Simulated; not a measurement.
Consider the energy of one form of LaWN3 over another. The value is E(A) − E(B), in meV per atom.

A: LaWN3 (Amm2), 10 atoms in the cell; this is a cell whose start was taken from, or built on, an entry of a structure database, and that this text hasn't matched to a measured one; metallic (partly filled levels) with PBE; spin state with PBE: run without spin, k-point mesh 8×6×6 on the run's own vectors.
```
CELL_PARAMETERS angstrom
     -3.95859     0.00000     0.00000
      0.00000     3.92975     4.30296
      0.00000     3.92975    -4.30296
ATOMIC_POSITIONS crystal
  La 0.50000 0.62451 0.37549
  La 0.50000 0.10515 0.89485
  W  0.00000 0.59413 0.89217
  W  0.00000 0.10783 0.40587
  N  0.00000 0.27563 0.72437
  N  0.00000 0.84075 0.15925
  N  0.00000 0.34544 0.22525
  N  0.00000 0.77475 0.65456
  N  0.50000 0.55330 0.93806
  N  0.50000 0.06194 0.44670
```

B: LaWN3 (R3c), 10 atoms in the cell; this is a cell whose start was taken from, or built on, an entry of a structure database, and that this text hasn't matched to a measured one; spin state with PBE: run without spin, k-point mesh 8×8×8 on the run's own vectors.
```
CELL_PARAMETERS angstrom
      2.85113     1.64610     4.64911
     -2.85113     1.64610     4.64911
      0.00000    -3.29220     4.64911
ATOMIC_POSITIONS crystal
  La 0.53527 0.53527 0.53527
  La 0.03527 0.03527 0.03527
  W  0.78430 0.78430 0.78430
  W  0.28430 0.28430 0.28430
  N  0.10509 0.55523 0.00179
  N  0.00179 0.10509 0.55523
  N  0.55523 0.00179 0.10509
  N  0.60509 0.50179 0.05523
  N  0.50179 0.05523 0.60509
  N  0.05523 0.60509 0.50179
```

Computed with an electronic-structure code (plane waves, PAW), the program's default PAW set, cutoff 420 eV. The structures are at rest with PBE; other levels are single points on them. HSE06 runs on coarser k-point meshes, mended by the PBE difference between the two meshes. Neutral cells; Fermi-Dirac smearing of at most 0.05 eV in the solids, energies taken to zero width. The lattices are those relaxed with PBE, so at other levels the solids can be strained, which adds to the spread. A dispersion term (D3(BJ), or D4 for r2SCAN) was computed beside these levels and is taken off wherever the name lacks it. The PAW files were made for PBE and serve at the other functionals too. Space groups of crystals are read within 0.01 Å. Static lattices, no vibrational contributions. No structure search was made; lower ones may exist. The runs are scalar-relativistic, without spin-orbit coupling. The d electrons get no Hubbard U.

Levels: PBE, PBE+D3(BJ), LDA, PBEsol, RPBE, HSE06.

Q: Say for each level which of the two is the more stable.

A: LaWN3 (R3c) (B): PBE (14), PBE+D3(BJ) (21), LDA (24), PBEsol (21), RPBE (9), HSE06 (17) (values in meV/atom; within 4 meV/atom of zero counts as too close to call). The levels shown span 15 meV/atom, from RPBE (9) to LDA (24).

The program is a code for electronic structure.
